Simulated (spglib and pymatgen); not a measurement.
Simulated powder pattern, Co Kα, λ = 1.79026 Å (kinematic, ideal powder, no thermal factors, no anomalous dispersion; the 14 strongest lines at most, above 1 %, up to 2θ = 90°):

| 2θ (°) | I/Imax (%) |
|---|---|
| 25.89 | 20 |
| 35.97 | 100 |
| 37.88 | 93 |
| 43.81 | 4.6 |
| 53.22 | 39 |
| 58.78 | 33 |
| 63.38 | 11 |
| 67.17 | 37 |
| 68.41 | 27 |
| 76.27 | 5.2 |
| 79.80 | 12 |
| 80.95 | 11 |
| 84.43 | 5.7 |
| 88.47 | 7.9 |

### Question
Pick the candidate that matches the pattern.
A) In2O3, R-3c, hexagonal axes (No. 167), a = b = 5.5162 Å, c = 14.5911 Å, α = β = 90.00°, γ = 120.00°
B) MgO, Fm-3m (No. 225), a = b = c = 4.1940 Å, α = β = γ = 90.00°
C) InBi, F-43m (No. 216), a = b = c = 6.7671 Å, α = β = γ = 90.00°
D) WO3, Pm-3m (No. 221), a = b = c = 3.8062 Å, α = β = γ = 90.00°

### Answer
A, In2O3, R-3c, hexagonal axes (No. 167), a = b = 5.5162 Å, c = 14.5911 Å, α = β = 90.00°, γ = 120.00°

Other candidates: WO3, DFT-relaxed, Materials Project mp-19390; MgO, DFT-relaxed, Materials Project mp-1265; InBi, DFT-relaxed, Materials Project mp-1001833.

The structure is the DFT-relaxed one (GGA, GGA+U or r2SCAN) of Materials Project entry mp-22323. Analysis: spglib and pymatgen, 0.01 Å.
